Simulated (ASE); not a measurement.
Total g(r) from a molecular-dynamics run. Computed with ASE with the machine-learned potential CHGNet 0.3.0.

```csv
r (Å),g(r)
1.02,0.00
1.14,0.00
1.26,0.00
1.38,0.00
1.50,0.00
1.62,0.00
1.74,0.17
1.86,2.35
1.98,3.58
2.10,1.57
2.22,0.38
2.34,0.05
2.46,0.01
2.58,0.00
2.70,0.00
2.82,0.06
2.94,0.47
3.06,1.73
3.18,3.05
3.30,2.80
3.42,1.48
3.54,0.80
3.66,1.08
3.78,1.48
3.90,1.18
4.02,0.55
4.14,0.18
4.26,0.20
4.38,0.64
4.50,1.18
4.62,1.37
4.74,1.12
```

Question: Which system gave this curve?
(A) CoSi (B20 type), crystal, 294 K
(B) Si (diamond structure), crystal, 294 K
(C) GaN (wurtzite), crystal, 985 K
(D) FeAl (CsCl type), crystal, 289 K

Answer: C, GaN (wurtzite), crystal, 985 K
